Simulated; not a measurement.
Input:

Input for the program:
```yaml
crystal:
  periodic: [false, false, false]
  atoms:
    - {symbol: Au, position_ang: [0.13394833, 0.00472468, -1.68256168]}
    - {symbol: Au, position_ang: [1.24655215, 0.00104088, 0.71139564]}
    - {symbol: Au, position_ang: [-1.38050048, -0.00576556, 0.97116604]}
basis:
  gaussian:
    orbitals: def2-SVPD
magnetization: {spin_polarized: true, initial_magnetization: 1}
correlation: {method: ccsd_t, electrons: outside_noble_gas}
output: {forces: true}
```

### Question
Predict the final energy.

### Answer
-405.20127 Eh (CCSD(T)/def2-SVPD). The basis has 105 functions.

The spin state was set by rule; other spins were not relaxed.
